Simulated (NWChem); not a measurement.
C$_{4}$H$_{9}$NSi; SMILES [SiH3]/C=N/C1CC1

```xyz
15

Si     0.0051     2.6097    -0.1870
C     -0.0222     0.8924     0.5947
N      0.0041    -0.1493    -0.1380
C     -0.0167    -1.4240     0.4619
C     -0.7335    -2.5149    -0.2949
C      0.7544    -2.5138    -0.2413
H     -1.2173     3.3709     0.2225
H      1.1941     3.3722     0.3093
H      0.0587     2.4923    -1.6714
H     -0.0617     0.8005     1.7048
H     -0.0563    -1.4607     1.5626
H     -1.2112    -2.2104    -1.2288
H     -1.2863    -3.2510     0.2941
H      1.2977    -2.2085    -1.1383
H      1.2644    -3.2491     0.3861
```
Atoms are numbered in this order, from 1.

Results from NWChem. Pople sets run with spherical d functions. Structure relaxed at the PBE0/def2-SVP level. GIAO values for the isolated, static molecule; σ is the absolute isotropic shielding, δ = σ(reference) − σ with the isolated reference molecule computed at the same levels (13C: tetramethylsilane, 1H: tetramethylsilane, 15N: ammonia).

```
level                δ C2 (ppm)  δ N3 (ppm)  δ C5 (ppm)  δ H10 (ppm)  δ H11 (ppm)  δ H12 (ppm)  δ H13 (ppm)
-------------------  ----------  ----------  ----------  -----------  -----------  -----------  -----------
PBE/pcSseg-1                  ?           ?           ?            ?         2.45         1.18            ?
PBE0/pcSseg-1             169.3       463.7        13.6         8.53         2.44         1.15         0.99
Hartree-Fock/6-31G*       159.1       424.1         8.5         8.31         2.51         1.06         0.86
```

Problem. Some entries are withheld; supply them.

Solution. 
- PBE/pcSseg-1, δ C2 (ppm): 166.3
- PBE/pcSseg-1, δ N3 (ppm): 455.6
- PBE/pcSseg-1, δ C5 (ppm): 15.6
- PBE/pcSseg-1, δ H10 (ppm): 8.64
- PBE/pcSseg-1, δ H13 (ppm): 1.07
